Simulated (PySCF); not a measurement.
SiClI₃, SMILES Cl[Si](I)(I)I.

Geometry: PBE-D3(BJ)/def2-SVP. The def2 effective core potentials stand for the cores of I; spin–orbit coupling is left out.

Two levels are set side by side: PBE/def2-TZVP (PySCF) and HF/def2-TZVP (PySCF). Same geometry, gas phase. Differences are taken from unrounded values.

```csv
quantity,HF,PBE,PBE minus HF
orbital gap (eV),10.85,3.29,-7.56
highest occupied level (eV),-10.23,-6.63,3.60
lowest empty level (eV),0.62,-3.34,-3.96
dipole moment (D),0.47,0.47,0.00
mean polarisability (bohr³),126.1,138.9,12.8
```

PBE's occupied levels lie high since its potential decays too fast outside the molecule; exact exchange lowers them and widens the gap. PBE's more diffuse valence density responds more strongly to a field. Differences between two approximate levels are no errors against the true value.

Rough cost on one machine, each run with all the roots and properties that it gave: HF against PBE within a factor of 2.
